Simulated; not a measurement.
Some atoms of an NVE trajectory of composition Si15P, cell Si60P4, first heated far above this temperature, then brought to it, at a temperature that wasn't checked against the liquidus, so perhaps supercooled [in the run: it was liquid; mean temperature 1858 K (target 1800 K); density 2.41 g/cm³, volume +2 % from the start cell's]; time step 2.0 fs, velocity Verlet. Level of theory: PBE (plane waves, PAW). On the run's last frame a denser k-mesh moved the forces by 0.098 eV/Å rms, the static pressure by 0.17 GPa and the free energy by 3 meV/atom, which is about how far such values are converged.

| atom | mass (u) | x y z (Å) | v (Å/fs) | F (eV/Å) |
|---|---|---|---|---|
| Si7 | 28.085 | 7.73915 5.15272 7.84289 | 0.005057 0.008862 -0.000458 | -0.3216 -0.4597 -0.0987 |
| Si12 | 28.085 | -3.69751 10.23015 18.35545 | -0.006618 0.001865 0.008992 | 0.2942 -0.1374 -0.0685 |
| Si47 | 28.085 | 10.23532 -2.74311 -6.58883 | -0.000255 -0.008467 0.003983 | 0.2792 -1.0051 0.4512 |
| Si50 | 28.085 | 1.56339 6.71265 -3.46058 | -0.005464 -0.001762 -0.009638 | -0.8800 1.4434 -0.0093 |
| Si53 | 28.085 | 0.52799 1.05284 7.01475 | -0.011192 -0.003630 0.014903 | 0.2851 -0.1231 0.2464 |
| Si54 | 28.085 | 17.68803 -3.66977 -9.23454 | -0.012568 -0.003664 0.002330 | -1.5530 -0.4993 -0.6442 |

**Question.** Give their positions one step later.

**Answer.** x' = x + vΔt + FΔt²/(2m), with 1 eV/(Å·u) = 0.0096485 Å/fs².
```tsv
atom	x' y' z' (Å)
Si7	7.74904 5.17013 7.84190
Si12	-3.71055 10.23379 18.37338
Si47	10.23500 -2.76074 -6.58056
Si50	1.55186 6.71012 -3.47987
Si53	0.50580 1.04550 7.04473
Si54	17.66183 -3.67744 -9.23032
```
